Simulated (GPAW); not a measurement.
# Polarising S/Rh(111) with a field along the normal

The dipole of the cell at several fields, atoms fixed. What does the strongest field give, and what length does the slope stand for?

**Method.** GPAW 26.7.0, plane waves (400 eV), PAW setups, PBE, 13×13 mesh, a dipole layer in the vacuum; geometry relaxed without an applied field with GPAW. The cell's area is 6.25 Å², and e/ε0 = 180.95 V Å.

What came out, but for one run:

| field (V/Å) | dipole (e Å) |
| --- | --- |
| −0.2 | −0.0572 |
| −0.1 | −0.0181 |
| −0.05 | 0.0015 |
| 0.05 | 0.0408 |
| 0.1 | 0.0604 |
| 0.2 | 0.0997 |
| 0.3 | ? |

Q: What is the dipole at 0.3 V/Å?

Worked answer. A line through the 6 points has the slope α = 0.392 e Å per V/Å and the intercept p₀ = 0.0212 e Å (r.m.s. residual 5.3e−05). At 0.3 V/Å it gives p = 0.0212 + 0.392 × 0.3 = 0.1389 e Å; the run gives 0.1390 e Å, so the response stays linear to 0.1 % of the induced part. Dividing by ε0 and the area: α/(ε0 A) = 0.392 × 180.95 / 6.25 = 11.35 Å, against 8.55 Å between the outer nuclei.

**Limits.** This is the electronic response alone; ions that move would add to it in polar layers. No run was spin-polarised, so magnetic states weren't tested.

Wall times in the study that this comes from, which may hold more runs than are used here (GPAW, PBE, Rh4S, 5 atoms, k-mesh 13×13, cutoff 400 eV), all on 1 thread of Arm Neoverse V1, shared host:

| run | runs | wall time |
| --- | --- | --- |
| relaxation | 1 | 18 min |
| whole script | 8 | 2.5 to 11 min each |
